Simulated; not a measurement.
C2H4, SMILES `[CH]C` (excited singlet) (charge 0, multiplicity 1). This singlet is an excited state, 0.14 eV above the relaxed triplet at the level composite: frozen-core CCSD(T) with HF/cc-pVQZ and the correlation energy extrapolated as X^-3 from cc-pVTZ and cc-pVQZ, plus CCSDT(Q) minus CCSD(T) in cc-pVDZ // PBE0-D3(BJ)/def2-TZVP.

These are frozen-core CCSDTQ/6-31g // PBE0-D3(BJ)/def2-TZVP run with values and carry that method's errors.

Input for the program:
```yaml
crystal:
  periodic: [false, false, false]
  atoms:
    - { symbol: C, position_ang: [0.928359, 0.529458, 0.184052] }
    - { symbol: C, position_ang: [-0.388386, 0.072616, -0.148164] }
    - { symbol: H, position_ang: [1.609291, -0.328283, 0.009434] }
    - { symbol: H, position_ang: [-0.578367, -0.802809, -0.781566] }
    - { symbol: H, position_ang: [-1.181279, 0.820854, -0.19431] }
    - { symbol: H, position_ang: [-0.389618, -0.291835, 0.930554] }
basis:
  gaussian: { orbitals: "6-31g" }
correlation:
  method: ccsdtq
```

Output:

```
Functional definition: HF
629 factors; integrals over basis functions are off by at most 1.2e-7 eV
mean field evaluation 1: about -2118.2114 eV, gradient 1.6e1 eV
mean field evaluation 2: about -2118.2106 eV, gradient 1.6e1 eV
mean field evaluation 4: about -2119.1832 eV, gradient 1.6e0 eV
mean field evaluation 8: about -2119.1980 eV, gradient 1.4e-2 eV
mean field evaluation 16: about -2119.1989 eV, gradient 3.8e-1 eV
mean field -2119.19804249 eV, -77.8790916174 hartree, gradient 2.5e-6 eV, S^2 0.000000; 1 other end points of the search recorded, 0 dependent functions left out; unrestricted orbitals would lower it
mean field evaluation 32: about -2119.3678 eV, gradient 2.2e-1 eV
2 core orbitals not correlated
reference -2119.19804249 eV, -77.8790916174 hartree; 6, 6 occupied and 18, 18 virtual orbitals, 629 factors
second order -4.36630747 eV of doubles, -0.00000000 eV of singles
cycle   1  -4.90661405 eV  change   -5.4e-1 eV  update   7.0e-2
cycle   2  -5.26215035 eV  change   -3.6e-1 eV  update   3.2e-2
cycle   3  -5.35113598 eV  change   -8.9e-2 eV  update   1.7e-2
cycle   4  -5.34717606 eV  change    4.0e-3 eV  update   7.8e-3
cycle   5  -5.35441066 eV  change   -7.2e-3 eV  update   4.3e-3
cycle   6  -5.35576189 eV  change   -1.4e-3 eV  update   2.2e-3
cycle   7  -5.35484950 eV  change    9.1e-4 eV  update   1.0e-3
cycle   8  -5.35524811 eV  change   -4.0e-4 eV  update   4.9e-4
cycle   9  -5.35569543 eV  change   -4.5e-4 eV  update   1.6e-4
cycle  10  -5.35555754 eV  change    1.4e-4 eV  update   7.8e-5
cycle  11  -5.35560496 eV  change   -4.7e-5 eV  update   4.1e-5
cycle  12  -5.35560630 eV  change   -1.3e-6 eV  update   2.2e-5
cycle  13  -5.35561395 eV  change   -7.6e-6 eV  update   1.4e-5
cycle  14  -5.35562560 eV  change   -1.2e-5 eV  update   7.5e-6
cycle  15  -5.35562699 eV  change   -1.4e-6 eV  update   4.2e-6
cycle  16  -5.35562499 eV  change    2.0e-6 eV  update   2.2e-6
cycle  17  -5.35562428 eV  change    7.1e-7 eV  update   1.1e-6
Total energy: -2124.55366677 eV, -78.0759071795 hartree
```
